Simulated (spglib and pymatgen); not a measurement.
```cif
data_S2Se4W3
_chemical_formula_sum 'W3 Se4 S2'
_space_group_name_H-M_alt 'P-6m2'
_space_group_IT_number 187
_space_group_name_Hall 'P -6 2'
_cell_length_a 3.27496
_cell_length_b 3.27496
_cell_length_c 30.25478
_cell_angle_alpha 90.000
_cell_angle_beta 90.000
_cell_angle_gamma 120.000
loop_
_atom_site_label
_atom_site_type_symbol
_atom_site_symmetry_multiplicity
_atom_site_Wyckoff_symbol
_atom_site_fract_x
_atom_site_fract_y
_atom_site_fract_z
_atom_site_occupancy
W1 W 2 g 0.00000 0.00000 0.23134 1
W2 W 1 c 0.33333 0.66667 0.00000 1
Se1 Se 2 h 0.33333 0.66667 0.28754 1
Se2 Se 2 h 0.33333 0.66667 0.17514 1
S1 S 2 g 0.00000 0.00000 0.05103 1
```

### Question
Which lines does a powder of this crystal give with Cu Kα radiation (λ = 1.54184 Å)?

### Answer
Simulated powder pattern, Cu Kα, λ = 1.54184 Å (kinematic, ideal powder, no thermal factors, no anomalous dispersion; the 30 strongest lines at most, above 1 %, up to 2θ = 90°):

```tsv
2θ (°)	d (Å)	I/Imax (%)	hkl
2.92	30.255	100	(0001)
5.84	15.127	28	(0002)
11.70	7.564	17	(0004)
14.64	6.051	3.8	(0005)
31.54	2.836	3.5	(1 0 -1 0)
31.69	2.824	1.1	(1 0 -1 1)
32.11	2.788	2.3	(1 0 -1 2)
32.80	2.730	1.0	(1 0 -1 3)
33.75	2.656	2.4	(1 0 -1 4)
36.34	2.472	6.1	(1 0 -1 6)
37.94	2.371	6.6	(1 0 -1 7)
41.66	2.168	1.5	(1 0 -1 9)
43.75	2.069	2.5	(1 0 -1 10)
45.96	1.974	5.6	(1 0 -1 11)
56.17	1.637	2.7	(1 1 -2 0)
57.59	1.600	1.9	(1 1 -2 4)
69.80	1.347	1.1	(2 0 -2 7)
75.42	1.260	1.3	(2 0 -2 11)
79.55	1.205	1.6	(1 1 -2 17)
```

Coordinates from mp-1025588 of the Materials Project (computed, not measured). By spglib and pymatgen, symprec 0.01 Å.
